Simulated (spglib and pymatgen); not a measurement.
Simulated powder pattern, Cu Kα, λ = 1.54184 Å (kinematic, ideal powder, no thermal factors, no anomalous dispersion; the 14 strongest lines at most, above 1 %, up to 2θ = 90°):

```tsv
2θ (°)	I/Imax (%)
20.81	22
25.10	27
26.80	11
30.04	29
30.12	29
32.82	100
37.05	35
48.46	13
51.52	29
55.23	21
60.84	19
62.45	13
85.13	11
85.28	13
```

Task: Which structure gives this pattern?
(A) Rb3MgH5, I4/mcm (No. 140), a = b = 8.0247 Å, c = 12.3239 Å, α = β = γ = 90.00°
(B) RbCrCl3, C2 (No. 5), a = 12.4690 Å, b = 7.1441 Å, c = 12.8220 Å, α = γ = 90.00°, β = 92.76°
(C) RbMgCl3, P6₃/mmc (No. 194), a = b = 7.0954 Å, c = 11.8695 Å, α = β = 90.00°, γ = 120.00°
(D) Rb3ClO, Pnma (No. 62), a = 8.7137 Å, b = 4.3214 Å, c = 15.7208 Å, α = β = γ = 90.00°

Result: C, RbMgCl3, P6₃/mmc (No. 194), a = b = 7.0954 Å, c = 11.8695 Å, α = β = 90.00°, γ = 120.00°

Other candidates: RbCrCl3, DFT-relaxed, Materials Project mp-568864; Rb3MgH5, DFT-relaxed, Materials Project mp-643712; Rb3ClO, DFT-relaxed, Materials Project mp-755428.

The structure is the DFT-relaxed one (GGA, GGA+U or r2SCAN) of Materials Project entry mp-27208. (spglib and pymatgen; tolerance 0.01 Å.)
